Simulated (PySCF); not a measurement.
Gas-phase reaction: 2 Cu + F2 → 2 CuF

Energies from PySCF (xtb for GFN2), thermal terms from the rigid-rotor harmonic-oscillator model, ideal gas at 1 bar. Table values come from the NASA 1993 polynomials. † marks an energy on the PBE0/def2-TZVP geometry and frequencies; other levels use their own. MP2 and CCSD(T) freeze the core. 6-31G* has spherical d functions here. Open shells (unrestricted): Cu (multiplicity 2); the rest are closed-shell singlets. GFN2 has no spin-polarisation term. B3LYP is the form with VWN-RPA correlation. Cu: all electrons, no relativistic terms. For this reaction the table lies outside the span of B3LYP, CCSD(T), M06-2X, MP2, PBE0, r2SCAN, ωB97M-V, ωB97X-V in their largest bases here; which side is off was not settled. MP2 isn't extrapolated to the basis-set limit; its ΔH°(298 K) is -658.6 kJ in def2-SVP and -681.6 kJ in def2-TZVPP. CCSD(T) isn't extrapolated to the basis-set limit; its ΔH°(298 K) is -616.0 kJ in def2-SVP and -632.1 kJ in def2-TZVPP. The harmonic model lacks anharmonicity and excited electronic states, which grow with temperature; levels with a mode under 35 cm⁻¹ are left out. The table's entry may be an old estimate for CuF (not checked at source). Warning, large T1 diagnostic: CuF (CCSD(T)/def2-SVP†, CCSD(T)/def2-TZVPP†).

| level | ΔH°(298 K), kJ | minus table | ΔG°(1200 K), kJ |
|---|---|---|---|
| table | -700.3 | - | -597.7 |
| B3LYP/6-31G* | -751.0 | -50.7 | -644.1 |
| B3LYP/def2-TZVP† | -600.2 | 100.1 | -500.1 |
| CCSD(T)/def2-SVP† | -616.0 | 84.3 | -515.8 |
| CCSD(T)/def2-TZVPP† | -632.1 | 68.2 | -531.9 |
| GFN2-xTB | -1161.5 | -461.2 | -1059.6 |
| HF/def2-TZVP† | -568.6 | 131.7 | -468.4 |
| MP2/def2-TZVPP† | -681.6 | 18.7 | -581.4 |
| PBE/def2-SVP | -642.2 | 58.1 | -539.6 |
| PBE/def2-TZVP† | -599.6 | 100.7 | -499.4 |
| ωB97M-V/def2-TZVP† | -643.7 | 56.6 | -543.5 |
